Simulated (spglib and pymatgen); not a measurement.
Space group C2/m (No. 12); a = 16.0680 Å, b = 4.2579 Å, c = 12.8566 Å, α = γ = 90.00°, β = 95.68°

| atom | site | symmetry | x | y | z |
|---|---|---|---|---|---|
| Yb | 4i | m | 0.1599 | 0.0000 | 0.5424 |
| Yb | 4i | m | 0.3113 | 0.5000 | 0.1337 |
| Yb | 4i | m | 0.0175 | 0.0000 | 0.2984 |
| Yb | 2a | 2/m | 0.0000 | 0.0000 | 0.0000 |
| Al | 4i | m | 0.2240 | 0.0000 | 0.3016 |
| Al | 4i | m | 0.1089 | 0.5000 | 0.1710 |
| Al | 2d | 2/m | 0.0000 | 0.5000 | 0.5000 |
| Ge | 4i | m | 0.1760 | 0.0000 | 0.1054 |
| Ge | 4i | m | 0.3482 | 0.0000 | 0.6200 |
| Ge | 4i | m | 0.4465 | 0.0000 | 0.1408 |
| Ge | 4i | m | 0.3871 | 0.0000 | 0.3159 |

### Question
How many optical modes are there at Γ, of which symmetry, and which show in IR and Raman spectra?

### Answer
Point group 2/m, 20 atoms in the primitive cell, 60 modes. Γ = 18Ag + 9Bg + 11Au + 22Bu. Acoustic: Au + 2Bu. IR active: 10Au + 20Bu. Raman active: 18Ag + 9Bg. Silent: none. (Labels as in phonopy's character tables, standard setting.)

Coordinates from mp-583724 of the Materials Project (computed, not measured). (spglib and pymatgen; tolerance 0.01 Å.)
